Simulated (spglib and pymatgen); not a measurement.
**Nd3AlNiS7 structure problem**

Space group P6₃ (No. 173); a = b = 10.0149 Å, c = 6.0214 Å, α = β = 90.00°, γ = 120.00°

```csv
atom,site,symmetry,x,y,z
Nd,6c,1,0.1404,0.3722,0.2291
Al,2b,3..,0.6667,0.3333,0.1521
Ni,2a,3..,0.0000,0.0000,0.0042
S,2b,3..,0.3333,0.6667,0.0213
S,6c,1,0.5176,0.0976,0.0035
S,6c,1,0.2277,0.1407,0.2688
```

Problem. List the strongest reflections for neutron radiation (λ = 1.5401 Å).

Solution. Simulated powder pattern, neutron, λ = 1.5401 Å (kinematic, ideal powder, no thermal factors, coherent scattering alone; the 30 strongest lines at most, above 1 %, up to 2θ = 90°):

```json
[
 {"2θ (°)": "10.19", "I/Imax (%)": "75", "hkl": "(1 0 -1 0)"},
 {"2θ (°)": "25.28", "I/Imax (%)": "64", "hkl": "(2 0 -2 1)"},
 {"2θ (°)": "27.17", "I/Imax (%)": "43", "hkl": "(1 2 -3 0)+(2 1 -3 0)"},
 {"2θ (°)": "34.37", "I/Imax (%)": "48", "hkl": "(3 0 -3 1)"},
 {"2θ (°)": "34.73", "I/Imax (%)": "57", "hkl": "(1 1 -2 2)"},
 {"2θ (°)": "35.82", "I/Imax (%)": "69", "hkl": "(2 2 -4 0)"},
 {"2θ (°)": "36.28", "I/Imax (%)": "100", "hkl": "(2 0 -2 2)"},
 {"2θ (°)": "37.34", "I/Imax (%)": "39", "hkl": "(1 3 -4 0)+(3 1 -4 0)"},
 {"2θ (°)": "40.33", "I/Imax (%)": "46", "hkl": "(3 1 -4 1)+(1 3 -4 1)"},
 {"2θ (°)": "40.64", "I/Imax (%)": "32", "hkl": "(2 1 -3 2)+(1 2 -3 2)"},
 {"2θ (°)": "43.34", "I/Imax (%)": "28", "hkl": "(3 0 -3 2)"},
 {"2θ (°)": "48.02", "I/Imax (%)": "34", "hkl": "(4 1 -5 0)+(1 4 -5 0)"},
 {"2θ (°)": "48.38", "I/Imax (%)": "49", "hkl": "(3 1 -4 2)+(1 3 -4 2)"},
 {"2θ (°)": "50.02", "I/Imax (%)": "26", "hkl": "(2 0 -2 3)"},
 {"2θ (°)": "50.49", "I/Imax (%)": "35", "hkl": "(1 4 -5 1)+(4 1 -5 1)"},
 {"2θ (°)": "51.91", "I/Imax (%)": "27", "hkl": "(4 0 -4 2)"},
 {"2θ (°)": "57.45", "I/Imax (%)": "31", "hkl": "(1 4 -5 2)+(4 1 -5 2)"},
 {"2θ (°)": "59.96", "I/Imax (%)": "29", "hkl": "(3 1 -4 3)+(1 3 -4 3)"},
 {"2θ (°)": "65.38", "I/Imax (%)": "24", "hkl": "(3 4 -7 0)"},
 {"2θ (°)": "67.64", "I/Imax (%)": "33", "hkl": "(1 5 -6 2)+(5 1 -6 2)"},
 {"2θ (°)": "68.51", "I/Imax (%)": "26", "hkl": "(1 2 -3 4)+(2 1 -3 4)"},
 {"2θ (°)": "73.18", "I/Imax (%)": "40", "hkl": "(6 1 -7 1)+(1 6 -7 1)"},
 {"2θ (°)": "73.29", "I/Imax (%)": "25", "hkl": "(2 2 -4 4)"},
 {"2θ (°)": "73.39", "I/Imax (%)": "24", "hkl": "(4 3 -7 2)+(3 4 -7 2)"},
 {"2θ (°)": "74.23", "I/Imax (%)": "30", "hkl": "(1 3 -4 4)+(3 1 -4 4)"},
 {"2θ (°)": "75.27", "I/Imax (%)": "24", "hkl": "(5 2 -7 2)+(2 5 -7 2)"},
 {"2θ (°)": "78.98", "I/Imax (%)": "40", "hkl": "(6 1 -7 2)+(1 6 -7 2)"},
 {"2θ (°)": "84.45", "I/Imax (%)": "28", "hkl": "(5 3 -8 2)+(7 0 -7 2)"},
 {"2θ (°)": "88.41", "I/Imax (%)": "30", "hkl": "(6 1 -7 3)+(1 6 -7 3)"},
 {"2θ (°)": "89.61", "I/Imax (%)": "27", "hkl": "(6 3 -9 0)+(3 6 -9 0)"}
]
```

Coordinates from mp-975614 of the Materials Project (computed, not measured). By spglib and pymatgen, symprec 0.01 Å.
